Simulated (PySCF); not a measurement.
Gas-phase reaction: GaOH + GaH + F₂ → Ga₂O + 2 HF

Computed with PySCF and rigid-rotor harmonic-oscillator thermochemistry at 1 bar. † marks an energy on the PBE0/def2-TZVP geometry and frequencies; other levels use their own. MP2 freezes the core. All species are closed-shell singlets. B3LYP is the form with VWN-RPA correlation. Ga: all electrons, no relativistic terms. GaOH, GaH: computed as isolated molecules; such fragments, hydroxides, amides, oligomers or adducts are transient or little studied in the gas. MP2 isn't extrapolated to the basis-set limit.

| level | ΔH°(298 K), kJ |
|---|---|
| B3LYP/def2-TZVP† | ? |
| MP2/def2-TZVPP† | -748 |
| PBE0/def2-SVP† | ? |
| PBE0/def2-TZVP | -675 |
| r2SCAN/def2-TZVP† | ? |
| LDA/def2-TZVP† | -681 |

Fill in the missing entries.


- B3LYP/def2-TZVP†, ΔH°(298 K), kJ: -668
- PBE0/def2-SVP†, ΔH°(298 K), kJ: -653
- r2SCAN/def2-TZVP†, ΔH°(298 K), kJ: -677
